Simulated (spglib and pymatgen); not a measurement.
Film: DySi3Ir, I4mm (No. 107), a = b = 4.1692 Å, c = 9.7771 Å, α = β = γ = 90.00°.

Substrate: MgO, Fm-3m (No. 225), a = b = c = 4.1940 Å, α = β = γ = 90.00°; face (110).

### Question
How well do low-index faces of DySi3Ir match MgO (110)? Give a small common cell within about 3 % in length and 1 % in angle.

### Answer
One answer among several that fit: lattice matching after Zur and McGill, cells up to 250 Å², about 3 % in length and 1 % in angle, strain as put on the film; geometry alone, chemistry at the interface ignored.

| film face | film meshes | substrate meshes | area (Å²) | side 1 (Å) | side 2 (Å) | angle (°) | strain 1 (%) | strain 2 (%) |
|---|---|---|---|---|---|---|---|---|
| (001) | 5 | 7 | 87.1 | 4.19 | 20.76 | 90.0 | +0.6 | -0.4 |
| (100) | 3 | 10 | 124.4 | 4.19 | 29.66 | 90.0 | +0.6 | +1.1 |
| (110) | 5 | 12 | 149.3 | 5.93 | 25.34 | 83.3 | +0.6 | +2.9 |
| (101) | 4 | 7 | 87.1 | 4.19 | 20.76 | 90.0 | +0.6 | -2.3 |

MgO: Coordinates from mp-1265 of the Materials Project (computed, not measured).

Coordinates from mp-1070146 of the Materials Project (computed, not measured). Analysis: spglib and pymatgen, 0.01 Å.
